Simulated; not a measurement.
Al (fcc), cell Al108, started from the crystal [in the run: it stayed crystalline; mean temperature 750 K (target 780 K); density 2.54 g/cm³, volume +6 % from the start crystal's; mean pressure -0.5 GPa against a target of 0; one k-point, which a denser mesh shifts by 0.1 GPa in pressure and 0.05 eV/Å in forces]. 

Problem. Sketch as numbers the mass-weighted velocity spectrum (vibrational or phonon density of states, unit area over THz) that PBE gives.

Solution. 
```
f (THz)  total
-------  -----
0.3      0.000
1.1      0.005
1.9      0.025
2.7      0.089
3.4       0.15
4.2       0.20
5.0       0.20
5.8       0.14
6.6      0.099
7.4       0.12
8.2       0.10
8.9      0.065
9.7      0.033
10.5     0.018
11.3     0.010
12.1     0.007
12.9     0.005
13.6     0.003
14.4     0.002
15.2     0.001
```
Each row is the mean over a bin 0.8 THz wide; the run resolves 0.7 THz. So small a cell holds few wavevectors, so the spectrum is spikier than the bulk's.
